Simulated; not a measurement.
# Gaps and decay in BP/GaN stacks, part 2 of 4

Aim: gap, minibands and decay constants of BP/GaN superlattices of several periods. The crystals are BP zinc blende(111) and GaN zinc blende(111), on a common net of side 3.217 Å (+0.0 % and +0.0 % against typed lattice constants near PBE's). Layer spacings come from each crystal relaxed along the normal on that net, and the joins take bond lengths estimated from both crystals. The stacks are then relaxed. The first steps treat the bulk crystals alone. LDA has lattice constants of its own, so the true strain differs.

LDA DFT, plane waves, PAW files (the session's first sound run).

So far, gap on path (eV): step 3 (band edges, crystal BP zinc blende(111)) 1.07.

**4. Relaxing along the normal, crystal GaN zinc blende(111)**

System of this step: GaN. The structure is cubic, space group F-43m (No. 216). The conventional cell has a = 4.550 Å, b = 4.550 Å, c = 4.550 Å, α = 90.00°, β = 90.00°, γ = 90.00°. Nearest to Ga lie 4 N at 1.97 Å. Nearest to N lie 4 Ga at 1.97 Å. Farther neighbours and most contacts between anions are not listed.

The crystal is held to the common net and relaxed along the normal.

File input.yaml:

```yaml
crystal:
  lattice:
    - [3.217, 0.0, 0.0]
    - [-1.6085, 2.786003724, 0.0]
    - [0.0, 0.0, 7.8814070448]
  atoms:
    - { symbol: Ga, position: [0.0, 0.0, 0.0] }
    - { symbol: "N", position: [0.0, 0.0, 0.25] }
    - { symbol: Ga, position: [0.3333333333, 0.6666666667, 0.3333333333] }
    - { symbol: "N", position: [0.3333333333, 0.6666666667, 0.5833333333] }
    - { symbol: Ga, position: [0.6666666667, 0.3333333333, 0.6666666667] }
    - { symbol: "N", position: [0.6666666667, 0.3333333333, 0.9166666667] }
kpoints:
  mp_grid: { grid: [8, 8, 4] }
scf:
  occupations: { method: fixed }
  max_iter: 120
hamiltonian:
  xc: lda
output: {}
relax:
  f_tol: 0.01
  max_steps: 40
  cell: { fix: [a, b, angles] }
```

Command:

```bash
> dft run input.yaml --threads 4 --pin off --max-ram 10240MiB --backend cpu --events-out ev --progress --plain --runs-dir out
```

Numbers of over 12 decimals in the logs are rounded to 6 here.

Output:

```text
[...]
Crystal: 6 atoms, lattice volume = 70.638 Å³
Basis set: ecut = 420 eV, 1395 PW (Γ)
Bands: 33, of which v1, the nominal top of the filled ones, is band 27 counted from 1 (26 counted from 0)
Symmetry: 18 space group operations
[...]
k-points: 35 of 256 (time reversal used)
[...]
SCF iter   1: F=—  HF=-12246.128276 eV  |F-HF|=—  |Δ(HF+E_count)|=         —  Δρ=1.35e-2  dr2=1.26e-1  ethr=1.77e-3  ⟨swp⟩=4.9  Hψ=3734  notcnv=0  defer=117
[...]
SCF iter   7: F=-12246.091647 eV  HF=-12246.091647 eV  |F-HF|=5.44e-10  |Δ(HF+E_count)|=   1.33e-8  Δρ=3.77e-6  dr2=9.30e-9  ethr=1.85e-10  ⟨swp⟩=4.0  Hψ=4049  notcnv=0
SCF 1 converged in 7 iterations: F = -12246.091647 eV  dr2 = 9.30e-9
[...]
relax step   1: F+E_penalty+E_count = -12246.09164662 eV  Δ(F+E_penalty+E_count) = +0.000e0 eV  max|allowed force component| = 9.300e-4 eV/Å  Δτ_max = 0.0000 Å  P = -11.087 GPa  Ω = 70.638 Å³  fix = [a, b, alpha, beta, gamma]  reactions: a -11.065, b -11.065 GPa  (7 SCF iters, dr2 threshold 1.00e-7 eV, accepted)
Crystal: 6 atoms, lattice volume = 68.906 Å³
Basis set: ecut = 420 eV, 1369 PW (Γ)
[...]
SCF iter   6: F=-12246.169079 eV  HF=-12246.169080 eV  |F-HF|=5.71e-7  |Δ(HF+E_count)|=   1.39e-6  Δρ=3.51e-5  dr2=5.25e-7  ethr=1.11e-9  ⟨swp⟩=4.5  Hψ=4186  notcnv=0
SCF 2 converged in 6 iterations: F = -12246.169079 eV  dr2 = 5.25e-7
relax step   2: F+E_penalty+E_count = -12246.16907921 eV  Δ(F+E_penalty+E_count) = -7.743e-2 eV  max|allowed force component| = 6.969e-2 eV/Å  Δτ_max = 0.0120 Å  P = -6.993 GPa  Ω = 68.906 Å³  energy of the carried Pulay correction = +6.867e-3 eV  fix = [a, b, alpha, beta, gamma]  reactions: a -9.338, b -9.338 GPa  (6 SCF iters, dr2 threshold 6.00e-7 eV, accepted)
Crystal: 6 atoms, lattice volume = 68.550 Å³
[...]
SCF iter   5: F=-12246.172945 eV  HF=-12246.172945 eV  |F-HF|=2.38e-8  |Δ(HF+E_count)|=   6.21e-7  Δρ=1.92e-5  dr2=1.44e-7  ethr=1.11e-9  ⟨swp⟩=4.9  Hψ=4426  notcnv=0
SCF 3 converged in 5 iterations: F = -12246.172945 eV  dr2 = 1.44e-7
relax step   3: F+E_penalty+E_count = -12246.17294474 eV  Δ(F+E_penalty+E_count) = -3.866e-3 eV  max|allowed force component| = 4.078e-2 eV/Å  Δτ_max = 0.0010 Å  P = -6.064 GPa  Ω = 68.550 Å³  energy of the carried Pulay correction = +8.301e-3 eV  fix = [a, b, alpha, beta, gamma]  reactions: a -9.016, b -9.016 GPa  (5 SCF iters, dr2 threshold 6.00e-7 eV, accepted)
[...]
relax step   4: F+E_penalty+E_count = -12246.17308614 eV  Δ(F+E_penalty+E_count) = -1.414e-4 eV  max|allowed force component| = 2.135e-2 eV/Å  Δτ_max = 0.0008 Å  P = -6.057 GPa  Ω = 68.551 Å³  energy of the carried Pulay correction = +8.295e-3 eV  fix = [a, b, alpha, beta, gamma]  reactions: a -9.059, b -9.059 GPa  (3 SCF iters, dr2 threshold 1.04e-7 eV, accepted)
[...]
relax step   5: F+E_penalty+E_count = -12246.17308991 eV  Δ(F+E_penalty+E_count) = -3.772e-6 eV  max|allowed force component| = 1.119e-4 eV/Å  Δτ_max = 0.0010 Å  P = -6.078 GPa  Ω = 68.565 Å³  energy of the carried Pulay correction = +8.240e-3 eV  fix = [a, b, alpha, beta, gamma]  reactions: a -9.118, b -9.118 GPa  (4 SCF iters, dr2 threshold 2.85e-8 eV, accepted)
[...]
relax step   6: F+E_penalty+E_count = -12246.16662763 eV  Δ(F+E_penalty+E_count) = +6.462e-3 eV  max|allowed force component| = 1.115e-3 eV/Å  Δτ_max = 0.0000 Å  P = -6.212 GPa  Ω = 68.565 Å³  fix = [a, b, alpha, beta, gamma]  reactions: a -9.199, b -9.199 GPa  stress off target by 2.39e-1 GPa on what of the cell is left free  SCF on the basis re-selected at this cell (its energy is not comparable with the rows above)  (6 SCF iters)
[...]
relax step   7: F+E_penalty+E_count = -12246.16682652 eV  Δ(F+E_penalty+E_count) = -1.989e-4 eV  max|allowed force component| = 5.515e-5 eV/Å  Δτ_max = 0.0002 Å  P = -6.103 GPa  Ω = 68.523 Å³  energy of the carried Pulay correction = +1.689e-4 eV  fix = [a, b, alpha, beta, gamma]  reactions: a -9.156, b -9.156 GPa  (4 SCF iters, dr2 threshold 1.43e-7 eV, accepted)
[...]
SCF iter   5: F=-12246.166726 eV  HF=-12246.166726 eV  |F-HF|=7.28e-12  |Δ(HF+E_count)|=  2.91e-11  Δρ=1.16e-7  dr2=8.96e-12  ethr=1.00e-12  ⟨swp⟩=4.0  Hψ=4062  notcnv=0
SCF 8 converged in 5 iterations: F = -12246.166726 eV  dr2 = 8.96e-12
relax step   8: F+E_penalty+E_count = -12246.16672587 eV  Δ(F+E_penalty+E_count) = +1.007e-4 eV  max|allowed force component| = 3.757e-5 eV/Å  Δτ_max = 0.0000 Å  P = -6.105 GPa  Ω = 68.523 Å³  fix = [a, b, alpha, beta, gamma]  reactions: a -9.157, b -9.157 GPa  stress off target by 2.39e-3 GPa on what of the cell is left free  SCF on the basis re-selected at this cell (its energy is not comparable with the rows above)  (5 SCF iters)
[...]
SCF converged after 5 iterations
Free energy (F): -12246.166726 eV
[...]
Internal energy: -12246.166726 eV  (E = F + TS)
E sigma→0 (E₀):  -12246.166726 eV
Fermi energy:    9.434051 eV
[...]
--- Forces (eV/Å), atoms counted from 1 ---
  atom   1  Ga     0.00000000    -0.00000000    -0.00003730
  atom   2  N      0.00000000     0.00000000     0.00003784
  atom   3  Ga     0.00000000    -0.00000000    -0.00003730
  atom   4  N      0.00000000     0.00000000     0.00003784
  atom   5  Ga    -0.00000000    -0.00000000    -0.00003730
  atom   6  N      0.00000000     0.00000000     0.00003784
  max |Σ_I F_I| component: 1.64e-6 eV/Å
--- Stress (GPa, compression-positive) ---
       -9.156931       0.000000      -0.000000
       -0.000000      -9.156931       0.000000
       -0.000000       0.000000      -0.002393
  P = ⅓ Tr σ = -6.1054 GPa (-61.054 kbar)
--- Relaxed structure (6 steps of the walk, 6 accepted, 2 SCFs on fresh bases) ---
[...]
cell:  # Å, volume = 68.5230 Å³
    - [3.217000, 0, 0]
    - [-1.608500, 2.786004, 0]
    - [0, 0, 7.645456]
  atoms:
    - { symbol: Ga, position: [-4.542098666307862e-19, 0, -0.00144619] }
    - { symbol: N, position: [4.542098666307862e-19, 0, 0.251446] }
    - { symbol: Ga, position: [0.333333, 0.666667, 0.331887] }
    - { symbol: N, position: [0.333333, 0.666667, 0.584780] }
    - { symbol: Ga, position: [0.666667, 0.333333, 0.665220] }
    - { symbol: N, position: [0.666667, 0.333333, 0.918113] }
```

Elapsed: 12 s, on 4 threads of Intel Xeon Platinum 8375C at 2.90GHz (Ice Lake), shared host; peak memory 0.43 GiB; 43 s of CPU time.

The steps of the relaxation:

```csv
step,energy less that of the first step (eV),largest force component (eV/Å),pressure (GPa),volume (Å³)
1,0.0000,0.0009,-11.09,70.64
2,-0.0774,0.0697,-6.99,68.91
3,-0.0813,0.0408,-6.06,68.55
4,-0.0814,0.0214,-6.06,68.55
5,-0.0814,0.0001,-6.08,68.56
6*,-0.0750,0.0011,-6.21,68.56
7,-0.0752,0.0001,-6.10,68.52
8*,-0.0751,0.0000,-6.11,68.52
```

Relaxation steps marked * repeat the geometry before them on a plane-wave basis chosen anew for their cell, so energy and pressure can jump there.

Forces are held to the 18 operations that the run works with; a distortion that breaks them can't arise in this run.

```csv
cell as run,before,after,change
a (Å),3.217,3.217,+0.0 %
b (Å),3.217,3.217,+0.0 %
c (Å),7.881,7.645,-3.0 %
volume (Å³/atom),11.77,11.42,-3.0 %
```

The atoms that moved most (Å, as changes of fractional coordinates times the final cell):

```csv
atom,dx,dy,dz,length
N4,0.000,0.000,0.011,0.011
N6,0.000,0.000,0.011,0.011
Ga1,0.000,0.000,-0.011,0.011
Ga5,0.000,0.000,-0.011,0.011
Ga3,0.000,0.000,-0.011,0.011
N2,0.000,0.000,0.011,0.011
```

The relaxed structure:

```xyz
6
Lattice="3.2170 0.0000 0.0000 -1.6085 2.7860 0.0000 0.0000 0.0000 7.6455" Properties=species:S:1:pos:R:3 pbc="T T T"
Ga    0.0000    0.0000   -0.0111
N     0.0000    0.0000    1.9224
Ga    0.0000    1.8573    2.5374
N     0.0000    1.8573    4.4709
Ga    1.6085    0.9287    5.0859
N     1.6085    0.9287    7.0194
```

This step gave:

```yaml
free_energy: -12246.1667 eV
fermi_energy: 9.434 eV
pressure: -6.105 GPa
```

The relaxation ends with a largest force component of 3.8e-5 eV/Å.

**5. The bulk crystal and its band edges, crystal GaN zinc blende(111)**

The band edges of the next crystal.

File input.yaml:

```yaml
crystal:
  lattice:
    - [3.217, 0.0, 0.0]
    - [-1.6085, 2.786003724, 0.0]
    - [0.0, 0.0, 7.6454561977]
  atoms:
    - { symbol: Ga, position: [0.0, 0.0, -0.0014461864] }
    - { symbol: "N", position: [0.0, 0.0, 0.2514461864] }
    - { symbol: Ga, position: [0.3333333333, 0.6666666667, 0.3318871469] }
    - { symbol: "N", position: [0.3333333333, 0.6666666667, 0.5847795197] }
    - { symbol: Ga, position: [0.6666666667, 0.3333333333, 0.6652204803] }
    - { symbol: "N", position: [0.6666666667, 0.3333333333, 0.9181128531] }
kpoints:
  mp_grid: { grid: [12, 12, 4] }
  band_path: { path: [VBM, CBM], npoints: 24 }
scf:
  occupations: { method: fixed }
  max_iter: 120
hamiltonian:
  xc: lda
output:
  eigenvalues: true
checkpoint:
  write: GaN.run
  compress: false
  write_wavefunctions: false
```

Output:

```text
[...]
Crystal: 6 atoms, lattice volume = 68.523 Å³
Basis set: ecut = 420 eV, 1369 PW (Γ)
Bands: 33, of which v1, the nominal top of the filled ones, is band 27 counted from 1 (26 counted from 0)
Symmetry: 18 space group operations
[...]
k-points: 69 of 576 (time reversal used)
[...]
SCF iter   1: F=—  HF=-12246.201900 eV  |F-HF|=—  |Δ(HF+E_count)|=         —  Δρ=1.33e-2  dr2=1.16e-1  ethr=1.77e-3  ⟨swp⟩=4.9  Hψ=7383  notcnv=0  defer=234
[...]
SCF iter   7: F=-12246.167520 eV  HF=-12246.167520 eV  |F-HF|=9.32e-9  |Δ(HF+E_count)|=   5.78e-8  Δρ=5.46e-6  dr2=1.93e-8  ethr=1.85e-10  ⟨swp⟩=3.0  Hψ=5371  notcnv=0
SCF 1 converged in 7 iterations: F = -12246.167520 eV  dr2 = 1.93e-8
[...]
SCF converged after 7 iterations
Free energy (F): -12246.167520 eV
[...]
Internal energy: -12246.167520 eV  (E = F + TS)
E sigma→0 (E₀):  -12246.167520 eV
Fermi energy:    9.433824 eV
[...]
--- Band table (eV; the first three rows and the last of 69) ---
  k-point 0: bands = [... 23 lower, 8.4278, 9.2514, 9.2514, 9.4338, 11.0339, 13.4957, 13.4957, 17.9524, ... 2 higher]
  k-point 1: bands = [... 23 lower, 8.6781, 8.6781, 9.1681, 9.1681, 11.6674, 13.1894, 13.5744, 17.9915, ... 2 higher]
  k-point 2: bands = [... 23 lower, 8.9514, 8.9514, 8.9514, 8.9514, 12.5494, 12.5494, 13.5807, 18.0252, ... 2 higher]
  k-point 68: bands = [... 23 lower, 5.5803, 6.9662, 6.9662, 6.9662, 15.7981, 15.7981, 15.7981, 16.8309, ... 2 higher]
```

Elapsed: 6.9 s, on 4 threads; peak memory 0.46 GiB; 26 s of CPU time.

This step gave:

| Item | Value |
| --- | --- |
| free energy | -12246.1675 eV |
| gap on the k-mesh | 1.600 eV |
| gap on path | 1.600 eV, by band count; negative where bands overlap |
| edge places on path | 0, 0 1/A along the path |

Levels at VBM (eV): -5.35, -5.35, -1.01, -1.01, -1.01, -1.01, -0.18, -0.18, 0.00, 1.60, 4.06, 4.06.

The searched edges give 1.60 eV, as on the mesh.

**6. Relaxing the interfaces, stack BP 2 / GaN 6, atomic layers of each crystal 2×6**

System of this step: BP (2) / GaN (6). The cell holds 8 atoms: 1 P, 1 B, 3 N and 3 Ga. Its edges and angles: a = 3.217 Å, b = 3.217 Å, c = 10.398 Å, α = 98.9°, β = 81.1°, γ = 120.0°. Regions: 0: BP, 2 atoms (1 P and 1 B); 1: GaN, 6 atoms (3 N and 3 Ga). The structure's axis is c.

The stack is relaxed at a fixed cell, since the spacings at the joins were only estimated. The total length stays as laid.

File input.yaml:

```yaml
crystal:
  lattice:
    - [3.217, 0.0, 0.0]
    - [-1.6085, 2.786003724, 0.0]
    - [1.6085, -0.928667908, 10.2310180289]
  atoms:
    - { symbol: P, position: [0.0, 0.0, 0.0] }
    - { symbol: B, position: [0.3125077184, 0.6874922816, 0.0624768448] }
    - { symbol: "N", position: [0.2613587246, 0.7386412754, 0.2159238261] }
    - { symbol: Ga, position: [0.5746546958, 0.4253453042, 0.2760359125] }
    - { symbol: "N", position: [0.5116607183, 0.4883392817, 0.4650178451] }
    - { symbol: Ga, position: [-0.1750433105, 0.1750433105, 0.5251299315] }
    - { symbol: "N", position: [-0.238037288, 0.238037288, 0.7141118641] }
    - { symbol: Ga, position: [0.0752586832, 0.9247413168, 0.7742239505] }
kpoints:
  mp_grid: { grid: [12, 12, 2] }
scf:
  occupations: { method: fixed }
  max_iter: 120
hamiltonian:
  xc: lda
output:
  eigenvalues: false
  forces: true
relax:
  f_tol: 0.02
  max_steps: 40
```

Output:

```text
Warning: crystal.symmetry: narrowed to the stabiliser of the k-point mesh — unitary ops 6 → 2; excluded 4 operations that carry a point of the 12×12×2 mesh (shift [0, 0, 0]) off the mesh (the run samples exactly the mesh kpoints.mp_grid names, as under crystal.symmetry.detect: false, and its converged state has the mesh's symmetry, not the crystal's; ε∞, the Born charges and the force constants of a linear response (`dielectric:` by the response, `phonons.method: dfpt`) are averaged over those of the crystal's operations that the state keeps within a tolerance, where `mesh_tensors`, `unaveraged_element` or `gamma_mean_max_change_ev_ang2` stands beside them; [rest of the remark cut]
settings of this run that can trade accuracy for cost: output.eigenvalues: false. Do not mix this run's numbers with those of runs without the same settings; the input reference describes each key
[...]
Crystal: 8 atoms, lattice volume = 91.696 Å³
Basis set: ecut = 420 eV, 1847 PW (Γ)
Bands: 39, of which v1, the nominal top of the filled ones, is band 31 counted from 1 (30 counted from 0)
Symmetry: 2 space group operations
k-points: 86 of 288 (time reversal used)
[...]
SCF iter   1: F=—  HF=-13122.712447 eV  |F-HF|=—  |Δ(HF+E_count)|=         —  Δρ=1.16e-2  dr2=2.32e-1  ethr=1.77e-3  ⟨swp⟩=5.0  Hψ=11751  notcnv=0  defer=487
[...]
SCF iter   6: F=-13122.654729 eV  HF=-13122.654730 eV  |F-HF|=7.97e-7  |Δ(HF+E_count)|=   1.05e-5  Δρ=5.97e-5  dr2=2.47e-6  ethr=1.61e-8  ⟨swp⟩=4.5  Hψ=11673  notcnv=0
SCF 1 converged in 6 iterations: F = -13122.654729 eV  dr2 = 2.47e-6
[...]
relax step   1: F+E_penalty+E_count = -13122.65472927 eV  Δ(F+E_penalty+E_count) = +0.000e0 eV  max|allowed force component| = 7.291e-1 eV/Å  Δτ_max = 0.0000 Å  (6 SCF iters, dr2 threshold 1.00e-5 eV, accepted)
[...]
SCF iter   5: F=-13122.677965 eV  HF=-13122.677969 eV  |F-HF|=4.10e-6  |Δ(HF+E_count)|=   7.56e-6  Δρ=5.78e-5  dr2=2.65e-6  ethr=4.86e-8  ⟨swp⟩=4.0  Hψ=11242  notcnv=0
SCF 2 converged in 5 iterations: F = -13122.677965 eV  dr2 = 2.65e-6
relax step   2: F+E_penalty+E_count = -13122.67796468 eV  Δ(F+E_penalty+E_count) = -2.324e-2 eV  max|allowed force component| = 2.677e-1 eV/Å  Δτ_max = 0.0236 Å  (5 SCF iters, dr2 threshold 3.32e-5 eV, accepted)
SCF iter   1: F=—  HF=-13122.680793 eV  |F-HF|=—  |Δ(HF+E_count)|=         —  Δρ=7.82e-4  dr2=5.45e-4  ethr=3.95e-6  ⟨swp⟩=3.3  Hψ=7525  notcnv=0  defer=258
[...]
SCF iter   4: F=-13122.680622 eV  HF=-13122.680623 eV  |F-HF|=1.25e-6  |Δ(HF+E_count)|=   5.23e-6  Δρ=3.10e-5  dr2=1.41e-6  ethr=7.23e-9  ⟨swp⟩=4.2  Hψ=11521  notcnv=0
SCF 3 converged in 4 iterations: F = -13122.680622 eV  dr2 = 1.41e-6
relax step   3: F+E_penalty+E_count = -13122.68062161 eV  Δ(F+E_penalty+E_count) = -2.657e-3 eV  max|allowed force component| = 1.436e-1 eV/Å  Δτ_max = 0.0081 Å  (4 SCF iters, dr2 threshold 4.48e-6 eV, accepted)
[...]
relax step   4: F+E_penalty+E_count = -13122.68149068 eV  Δ(F+E_penalty+E_count) = -8.691e-4 eV  max|allowed force component| = 1.952e-2 eV/Å  Δτ_max = 0.0046 Å  (4 SCF iters, dr2 threshold 2.78e-6 eV, accepted)
[...]
SCF iter   3: F=-13122.681491 eV  HF=-13122.681491 eV  |F-HF|=5.97e-8  |Δ(HF+E_count)|=   3.81e-8  Δρ=6.18e-6  dr2=5.16e-8  ethr=1.61e-10  ⟨swp⟩=4.0  Hψ=11397  notcnv=0
SCF 5 converged in 3 iterations: F = -13122.681491 eV  dr2 = 5.16e-8
relax step   5: F+E_penalty+E_count = -13122.68149087 eV  Δ(F+E_penalty+E_count) = -1.906e-7 eV  max|allowed force component| = 1.957e-2 eV/Å  Δτ_max = 0.0000 Å  (3 SCF iters, accepted)
SCF converged after 3 iterations
Free energy (F): -13122.681491 eV
[...]
Internal energy: -13122.681491 eV  (E = F + TS)
E sigma→0 (E₀):  -13122.681491 eV
Fermi energy:    10.399390 eV
[...]
--- Forces (eV/Å), atoms counted from 1 ---
  atom   1  P      0.00000338    -0.00000195    -0.00267437
  atom   2  B      0.00000340    -0.00000196    -0.01846967
  atom   3  N      0.00000754    -0.00000435    -0.00129220
  atom   4  Ga    -0.00001401     0.00000809     0.01862925
  atom   5  N      0.00001604    -0.00000926    -0.01268870
  atom   6  Ga    -0.00001296     0.00000748     0.00136121
  atom   7  N      0.00000201    -0.00000116    -0.00459271
  atom   8  Ga    -0.00000606     0.00000350     0.01954198
  max |Σ_I F_I| component: 1.85e-4 eV/Å
--- Relaxed structure (5 steps of the walk, 5 accepted, 0 SCFs on fresh bases) ---
  F+E_penalty+E_count = -13122.68149087 eV   max|allowed force component| = 1.957e-2 eV/Å
  atoms:
    - { symbol: P, position: [0.000642226, -0.000642226, -0.0019516] }
    - { symbol: B, position: [0.311377, 0.688623, 0.065848] }
    - { symbol: N, position: [0.260831, 0.739169, 0.217527] }
    - { symbol: Ga, position: [0.573998, 0.426002, 0.278017] }
    - { symbol: N, position: [0.511685, 0.488315, 0.464954] }
    - { symbol: Ga, position: [-0.174864, 0.174864, 0.524596] }
    - { symbol: N, position: [-0.237125, 0.237125, 0.711380] }
    - { symbol: Ga, position: [0.075817, 0.924183, 0.772549] }
[...]
```

It took 20 s on 4 threads; peak memory 0.59 GiB.

The steps of the relaxation:

```csv
step,energy less that of the first step (eV),largest force component (eV/Å)
1,0.0000,0.7291
2,-0.0232,0.2677
3,-0.0259,0.1436
4,-0.0268,0.0195
5,-0.0268,0.0196
```

The atoms that moved most (Å):

```csv
atom,dx,dy,dz,length
B2,0.000,0.000,0.034,0.034
N7,0.000,0.000,-0.028,0.028
Ga4,0.000,0.000,0.020,0.020
P1,0.000,0.000,-0.020,0.020
Ga8,0.000,0.000,-0.017,0.017
N3,0.000,0.000,0.016,0.016
Ga6,0.000,0.000,-0.005,0.005
```

This step gave:

- free energy: -13122.6815 eV
- Fermi energy: 10.40 eV

The largest force component on a free atom ends at 0.020 eV/Å.

[end of part 2 of 4]

[Logs are printed without paths, hosts, clocks, repeated set-up lines and the standing remarks that a program may print on its own settings, such as how far it seeks lower states.]

[Hosts, paths, dates, database ids (printed as entryN), source tags and the programs' standing remarks are cut or masked in the printed files.]
